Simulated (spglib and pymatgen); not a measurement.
# ZnCu$_{2}$ in P-3m1

Space group P-3m1 (No. 164); a = 2.5838 Å, b = 2.5838 Å, c = 6.2934 Å, α = 90.00°, β = 90.00°, γ = 120.00°

```csv
atom,site,symmetry,x,y,z
Zn,1a,-3m.,0.0000,0.0000,0.0000
Cu,2d,3m.,0.6667,0.3333,0.3379
```

In a 2×2×2 supercell of the conventional cell, repeated periodically, the Cu atom at (0.6667, 0.3333, 0.3379) of the first cell is replaced by Sc; no atom relaxes.

Problem. Which space group has the crystal after this change?

Solution. Trigonal, point group 3m (order 6, from 12), Pearson symbol hP24. Sites in one of the equivalent settings:

Space group P3m1 (No. 156); a = 5.1677 Å, b = 5.1677 Å, c = 12.5867 Å, α = 90.00°, β = 90.00°, γ = 120.00°

```csv
atom,site,symmetry,x,y,z
Zn,3d,.m.,0.1667,0.3333,0.0000
Zn,3d,.m.,0.1667,0.3333,0.5000
Zn,1c,3m.,0.6667,0.3333,0.0000
Zn,1c,3m.,0.6667,0.3333,0.5000
Cu,3d,.m.,0.3333,0.1667,0.3311
Cu,3d,.m.,0.3333,0.1667,0.8311
Cu,1b,3m.,0.3333,0.6667,0.3311
Cu,1b,3m.,0.3333,0.6667,0.8311
Sc,1a,3m.,0.0000,0.0000,0.1689
Cu,1a,3m.,0.0000,0.0000,0.6689
Cu,3d,.m.,0.5000,0.5000,0.1689
Cu,3d,.m.,0.5000,0.5000,0.6689
```

The structure is the DFT-relaxed one (GGA, GGA+U or r2SCAN) of Materials Project entry mp-1215401. Worked out with spglib and pymatgen to 0.01 Å.
